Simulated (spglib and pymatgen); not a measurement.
Sc₃IrC₄ in Immm

Space group Immm (No. 71); a = 3.4570 Å, b = 4.4379 Å, c = 12.2201 Å, α = 90.00°, β = 90.00°, γ = 90.00°

| atom | site | symmetry | x | y | z |
|---|---|---|---|---|---|
| Sc | 2c | mmm | 0.0000 | 0.0000 | 0.5000 |
| Sc | 4j | mm2 | 0.5000 | 0.0000 | 0.1904 |
| Ir | 2a | mmm | 0.0000 | 0.0000 | 0.0000 |
| C | 8l | m.. | 0.0000 | 0.3366 | 0.1279 |

Q: List all atoms of the conventional cell.

A: 16 atoms, in fractional coordinates:

```
atom       x       y       z
----  ------  ------  ------
Sc    0.0000  0.0000  0.5000
Sc    0.5000  0.5000  0.0000
Sc    0.0000  0.5000  0.3096
Sc    0.0000  0.5000  0.6904
Sc    0.5000  0.0000  0.1904
Sc    0.5000  0.0000  0.8096
Ir    0.0000  0.0000  0.0000
Ir    0.5000  0.5000  0.5000
C     0.0000  0.3366  0.1279
C     0.0000  0.3366  0.8721
C     0.0000  0.6634  0.1279
C     0.0000  0.6634  0.8721
C     0.5000  0.1634  0.3721
C     0.5000  0.1634  0.6279
C     0.5000  0.8366  0.3721
C     0.5000  0.8366  0.6279
```

The structure is the DFT-relaxed one (GGA, GGA+U or r2SCAN) of Materials Project entry mp-1092328. By spglib and pymatgen, symprec 0.01 Å.
